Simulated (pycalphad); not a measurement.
CALPHAD calculation (pycalphad, COST 507 light-alloy database (1999)), 1 atm. The database dates from 1999; later assessments differ in places, in temperatures and in the compounds included. Amounts are mole fractions of atoms.

Alloy Al-10.03Mg (at.%). At 860 K the liquid holds 15.2 and the fcc solid 5.04 at.% Mg; the final invariant liquid holds 36.2 at.%.

Use the Scheil equation x_L = x₀ f_L^(k−1) with a constant partition coefficient to estimate the liquid left at the invariant point, and compare with a stepwise Scheil-Gulliver run on the full database.

k = 0.33, so f_L = (36.2/10.03)^(1/(k − 1)) ≈ 0.15. The stepwise run (steps of 2 K), in which k changes along the path, leaves 0.13 at 724 K.
